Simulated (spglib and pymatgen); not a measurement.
**EuZn$_{2}$ in Imma**

```cif
data_Eu4Zn8
_chemical_formula_sum 'Eu4 Zn8'
_space_group_name_H-M_alt 'Imma'
_space_group_IT_number 74
_space_group_name_Hall '-I 2b 2'
_cell_length_a 4.63900
_cell_length_b 7.50775
_cell_length_c 7.49053
_cell_angle_alpha 90.000
_cell_angle_beta 90.000
_cell_angle_gamma 90.000
loop_
_atom_site_label
_atom_site_type_symbol
_atom_site_symmetry_multiplicity
_atom_site_Wyckoff_symbol
_atom_site_fract_x
_atom_site_fract_y
_atom_site_fract_z
_atom_site_occupancy
Eu1 Eu 4 e 0.00000 0.25000 0.44791 1
Zn1 Zn 8 h 0.00000 0.56521 0.16357 1
```

Task: Do the factor-group analysis of the Γ-point phonons.

Result: Point group mmm, 6 atoms in the primitive cell, 18 modes. Γ = 3Ag + B1g + 2B2g + 3B3g + Au + 3B1u + 3B2u + 2B3u. Acoustic: B1u + B2u + B3u. IR active: 2B1u + 2B2u + B3u. Raman active: 3Ag + B1g + 2B2g + 3B3g. Silent: Au. (Labels as in phonopy's character tables, standard setting.)

The structure is the DFT-relaxed one (GGA, GGA+U or r2SCAN) of Materials Project entry mp-681. (spglib and pymatgen; tolerance 0.01 Å.)
